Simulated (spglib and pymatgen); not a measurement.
Film: DyB2Rh3, P6/mmm (No. 191), a = b = 5.3662 Å, c = 3.1459 Å, α = β = 90.00°, γ = 120.00°.

Substrate: Pt, Fm-3m (No. 225), a = b = c = 3.9432 Å, α = β = γ = 90.00°; face (110).

### Question
How well do low-index faces of DyB2Rh3 match Pt (110)? Give a small common cell within about 3 % in length and 1 % in angle.

### Answer
This is not unique; one that fits is lattice matching after Zur and McGill, cells up to 250 Å², about 3 % in length and 1 % in angle, strain as put on the film; geometry alone, chemistry at the interface ignored.

```csv
film face,film meshes,substrate meshes,area (Å²),side 1 (Å),side 2 (Å),angle (°),strain 1 (%),strain 2 (%)
(001),9,20,219.9,15.77,16.02,60.5,-2.0,-0.5
(100),5,8,88.0,8.36,11.15,70.5,+1.2,+2.7
(110),6,16,175.9,9.25,19.32,80.0,-2.0,+2.5
(101),6,16,175.9,11.15,15.77,90.0,-0.6,-2.0
```

Pt: Structure: Materials Project mp-126, relaxed with DFT.

Coordinates from mp-1025143 of the Materials Project (computed, not measured). By spglib and pymatgen, symprec 0.01 Å.
